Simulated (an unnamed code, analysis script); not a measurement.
**FeNi (Tetrataenite): moments against volume**

How do the moments of FeNi (Tetrataenite) answer to compression and expansion?

Calculated with the unnamed code; PBE, PAW set soft_1.

Most raw output is cut from this account.

## Step 1: The structure

It takes space group P4/mmm (No. 123, tetragonal). The conventional cell has a = 2.533 Å, b = 2.533 Å, c = 3.582 Å, α = 90.00°, β = 90.00°, γ = 90.00°. Nearest to Fe lie 8 Ni at 2.53 Å and 4 Fe at 2.53 Å. Nearest to Ni lie 8 Fe at 2.53 Å and 4 Ni at 2.53 Å. Farther neighbours are not listed.

The cell of this run holds 2 atoms, 2 of them with a starting moment; values «a cell» refer to the cell of the run in question.

## Step 2: Starting state

A collinear run comes first: it shows whether moments survive, and how large they are.

Contents of input.yaml:

```yaml
crystal:
  lattice:
    - [2.533, 0.0, 0.0]
    - [0.0, 2.533, 0.0]
    - [0.0, 0.0, 3.582]
  atoms:
    - { symbol: Fe, position: [0.0, 0.0, 0.0], spin: 2.8 }
    - { symbol: Ni, position: [0.5, 0.5, 0.5], spin: 1.0 }
magnetization:
  spin_polarized: true
kpoints:
  mp_grid: { grid: [13, 13, 9] }
hamiltonian:
  xc: pbe
  pseudopotentials: { kind: paw, paw: { folder: soft_1 } }
scf:
  occupations: { method: fermi_dirac, width: 0.05 }
  max_iter: 120
  convergence: { dr2_threshold: 1.0e-08 }
  lower_state_search: "off"
```

On the command line:

```console
> dft run input.yaml --threads 2 --pin off --max-ram 5120MiB --backend cpu --events-out ev --progress --plain --runs-dir out
```

Wall time 5.7 s (2 threads of Arm Neoverse V2, shared host); peak memory 0.36 GiB.

Spin moment in the atom's sphere by atom:

| atom | spin moment in the atom's sphere (μB) |
| --- | --- |
| Fe1 | 2.68 |
| Ni2 | 0.68 |

Tables count atoms from 1; parts of the log count from 0.

The run ends ferromagnetic, with a net moment of 3.26 μB a cell. Only this order was typed.

## Step 3: The same state on a denser mesh

Levels at the Fermi energy are partly filled, so moments and energy differences can hang on the k-mesh, and the state is solved again on a denser one.

input.yaml, the sections that differ from step 2:

```yaml
crystal:
  lattice:
    - [2.533, 0.0, 0.0]
    - [0.0, 2.533, 0.0]
    - [0.0, 0.0, 3.582]
  atoms:
    - { symbol: Fe, position: [0.0, 0.0, 0.0], spin: 2.68 }
    - { symbol: Ni, position: [0.5, 0.5, 0.5], spin: 0.68 }
kpoints:
  mp_grid: { grid: [15, 15, 11] }
basis:
  ecutwfc: 420.0
checkpoint:
  read: start
  write: ck
  compress: false
  write_wavefunctions: false
  write_every: 100000
# magnetization, hamiltonian, scf: as in step 2
```

Wall time 5.4 s (2 threads); peak memory 0.41 GiB; 10 s of CPU time.

Spin moment in the atom's sphere by atom:

| atom | spin moment in the atom's sphere (μB) |
| --- | --- |
| Fe1 | 2.69 |
| Ni2 | 0.69 |

The run ends ferromagnetic, with a net moment of 3.29 μB a cell, against 3.26 μB on the first mesh.

The cell's volume is scaled by the factor named; fractional positions stay, and energies count from the lowest run.

## Step 4: Factor 0.82, typed moments

Three starts at each size show whether high-spin, low-spin and non-magnetic states coexist. One mesh, built for the smallest cell, and one cutoff serve all sizes, so that energies can be subtracted.

input.yaml, the sections that differ from step 3:

```yaml
crystal:
  lattice:
    - [2.37086308, 0.0, 0.0]
    - [0.0, 2.37086308, 0.0]
    - [0.0, 0.0, 3.35271676]
  atoms:
    - { symbol: Fe, position: [0.0, 0.0, 0.0], spin: 2.8 }
    - { symbol: Ni, position: [0.5, 0.5, 0.5], spin: 1.0 }
kpoints:
  mp_grid: { grid: [16, 16, 12] }
output:
  stress: true
# magnetization, hamiltonian, scf, basis: as in step 3
# checkpoint: removed
```

On the command line:

```console
> dft run input.yaml --threads 1 --pin off --max-ram 2560MiB --backend cpu --events-out ev --progress --plain --runs-dir out
```

The job ended after 19 s (1 thread; peak memory 0.45 GiB).

It ends ferromagnetic, with 2.26 μB on the largest site.

## Step 5: Factor 0.82, starting moments cut to 30 %

The density is converged from the given moments; the state reached depends on that start.

input.yaml: that of step 4 with these lines changed.

```diff
@@ -6,4 +6,4 @@
   atoms:
-    - { symbol: Fe, position: [0.0, 0.0, 0.0], spin: 2.8 }
-    - { symbol: Ni, position: [0.5, 0.5, 0.5], spin: 1.0 }
+    - { symbol: Fe, position: [0.0, 0.0, 0.0], spin: 0.84 }
+    - { symbol: Ni, position: [0.5, 0.5, 0.5], spin: 0.3 }
 magnetization:
```

Wall time 26 s (1 thread); peak memory 0.45 GiB.

It ends ferromagnetic, with 2.26 μB on the largest site.

## Step 6: Factor 0.94, starting moments cut to 30 %

A self-consistent run from these starting moments shows which magnetic state they lead to.

input.yaml: that of step 5 with these lines changed.

```diff
@@ -2,5 +2,5 @@
   lattice:
-    - [2.37086308, 0.0, 0.0]
-    - [0.0, 2.37086308, 0.0]
-    - [0.0, 0.0, 3.35271676]
+    - [2.48129161, 0.0, 0.0]
+    - [0.0, 2.48129161, 0.0]
+    - [0.0, 0.0, 3.50887744]
   atoms:
```

Wall time 33 s (1 thread); peak memory 0.48 GiB.

It ends ferromagnetic, with 2.58 μB on the largest site.

Between step 5 and this run (scale 0.94) the value for the largest spin moment in the atom's sphere moves from 2.26 μB to 2.58 μB (+14 %).

## Step 7: Factor 1, no spin

input.yaml, the sections that differ from step 6:

```yaml
crystal:
  lattice:
    - [2.533, 0.0, 0.0]
    - [0.0, 2.533, 0.0]
    - [0.0, 0.0, 3.582]
  atoms:
    - { symbol: Fe, position: [0.0, 0.0, 0.0] }
    - { symbol: Ni, position: [0.5, 0.5, 0.5] }
scf:
  occupations: { method: fermi_dirac, width: 0.05 }
  max_iter: 120
  convergence: { dr2_threshold: 1.0e-08 }
# kpoints, hamiltonian, basis, output: as in step 6
# magnetization: removed
```

Wall time 6.3 s (1 thread); peak memory 0.4 GiB.

This is the reference without moments at this size.

## Step 8: Factor 1.06, no spin

input.yaml: that of step 7 with these lines changed.

```diff
@@ -2,5 +2,5 @@
   lattice:
-    - [2.533, 0.0, 0.0]
-    - [0.0, 2.533, 0.0]
-    - [0.0, 0.0, 3.582]
+    - [2.58267928, 0.0, 0.0]
+    - [0.0, 2.58267928, 0.0]
+    - [0.0, 0.0, 3.65225313]
   atoms:
```

Wall time 8 s (1 thread); peak memory 0.4 GiB.

This is the reference without moments at this size.

## Step 9: Factor 1.2, no spin

input.yaml: that of step 8 with these lines changed.

```diff
@@ -2,5 +2,5 @@
   lattice:
-    - [2.58267928, 0.0, 0.0]
-    - [0.0, 2.58267928, 0.0]
-    - [0.0, 0.0, 3.65225313]
+    - [2.69171416, 0.0, 0.0]
+    - [0.0, 2.69171416, 0.0]
+    - [0.0, 0.0, 3.80644299]
   atoms:
```

Wall time 8.3 s (1 thread); peak memory 0.42 GiB.

This is the reference without moments at this size.

21 more runs differ from these in the same keys alone and are tabled below.

## Step 10: The curves

| factor | E typed (meV/atom) | E small | E no spin | largest moment, typed (μB) | small | state, typed | state, small |
| --- | --- | --- | --- | --- | --- | --- | --- |
| 0.82 | 254.8 | 254.8 | 386.2 | 2.26 | 2.26 | ferromagnetic | ferromagnetic |
| 0.88 | 89.5 | 89.5 | 288.4 | 2.41 | 2.41 | ferromagnetic | ferromagnetic |
| 0.94 | 13.5 | 13.5 | 277.7 | 2.58 | 2.58 | ferromagnetic | ferromagnetic |
| 0.97 | 0.1 | 0.1 | 296.1 | 2.64 | 2.64 | ferromagnetic | ferromagnetic |
| 1 | 0.0 | 0.0 | 326.9 | 2.69 | 2.69 | ferromagnetic | ferromagnetic |
| 1.03 | 11.2 | 11.2 | 367.8 | 2.73 | 2.73 | ferromagnetic | ferromagnetic |
| 1.06 | 31.9 | 31.9 | 417.2 | 2.78 | 2.78 | ferromagnetic | ferromagnetic |
| 1.12 | 95.5 | 95.5 | 535.1 | 2.86 | 2.86 | ferromagnetic | ferromagnetic |
| 1.2 | 213.5 | 213.5 | 719.6 | 2.95 | 2.95 | ferromagnetic | ferromagnetic |

## Step 11: What came out

* lowest run: factor 1, typed moments
* largest moment, typed start: 2.26 μB at 0.82 to 2.95 μB at 1.2
* gain by magnetism: 131.5 to 506.2 meV/atom

What this shows: From a factor of 0.82 to 1.2 the largest moment goes from 2.3 to 2.95 μB. The moment grows with the cell, as narrower bands favour. Site moments are taken in spheres that grow with the cell. Both magnetic starts, which share one pattern of signs, end on one state at every size; other orders were not tried. Without spin the lowest energy lies at 0.94, under the magnetic state's 1: moments expand the cell. The cell's shape and the atoms were not relaxed. The 27 scaled-cell runs took 9.7 min of wall time, added up.

[Logs and program files are shortened in this print: banners, set-up blocks, solver, clock and traceback lines can be left out without a mark of their own.]

[Logs are printed without paths, hosts, clocks, repeated set-up lines and the standing remarks that a program may print on its own settings, such as how far it seeks lower states.]

[Hosts, paths, dates, database ids (printed as entryN), source tags and the programs' standing remarks are cut or masked in the printed files.]

[Where the input sets lower_state_search to off, the program did not look for lower states, so one may exist.]
